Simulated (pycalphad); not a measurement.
# Effect of Al content in Mg-Cu-Al

Source of the numbers: pycalphad with the COST 507 light-alloy database (1999); pressure 1 atm. These are 1990s assessments: newer ones move some temperatures and phases. Amounts are mole fractions of atoms.

| alloy | liquidus (K) | first solid | solidus (K) | phases at 470 K |
|---|---|---|---|---|
| Mg-1.573Cu-3.746Al (wt.%) | 899 | hcp | 783 | hcp 0.97, QPHASE 0.03, TAU under 0.01 |
| Mg-1.568Cu-7.464Al (wt.%) | 880 | hcp | 742 | hcp 0.91, TAU 0.06, ALMG_GAMMA 0.03 |
| Mg-1.556Cu-14.82Al (wt.%) | 840 | hcp | 698 | hcp 0.73, ALMG_GAMMA 0.21, TAU 0.06 |
| Mg-1.534Cu-29.21Al (wt.%) | 739 | hcp | 698 | ALMG_GAMMA 0.56, hcp 0.37, TAU 0.06 |

Database names, with the compositions (at.%) that they take in these runs: QPHASE: Al 44 Mg 37 Cu 19; TAU: Al 48-50 Mg 40-43 Cu 9-12; ALMG_GAMMA: Mg 59 Al 40.
